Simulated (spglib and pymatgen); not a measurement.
**HfFeP in Pnma**

Space group Pnma (No. 62); a = 6.2059 Å, b = 3.7119 Å, c = 6.9476 Å, α = 90.00°, β = 90.00°, γ = 90.00°

| atom | site | symmetry | x | y | z |
|---|---|---|---|---|---|
| Hf | 4c | .m. | 0.0150 | 0.2500 | 0.1863 |
| Fe | 4c | .m. | 0.1475 | 0.2500 | 0.5625 |
| P | 4c | .m. | 0.2185 | 0.7500 | 0.3867 |

How many optical modes are there at Γ, of which symmetry, and which show in IR and Raman spectra?

Point group mmm, 12 atoms in the primitive cell, 36 modes. Γ = 6Ag + 3B1g + 6B2g + 3B3g + 3Au + 6B1u + 3B2u + 6B3u. Acoustic: B1u + B2u + B3u. IR active: 5B1u + 2B2u + 5B3u. Raman active: 6Ag + 3B1g + 6B2g + 3B3g. Silent: 3Au. (Labels as in phonopy's character tables, standard setting.)

Structure: Materials Project mp-22434, relaxed with DFT. (spglib and pymatgen; tolerance 0.01 Å.)
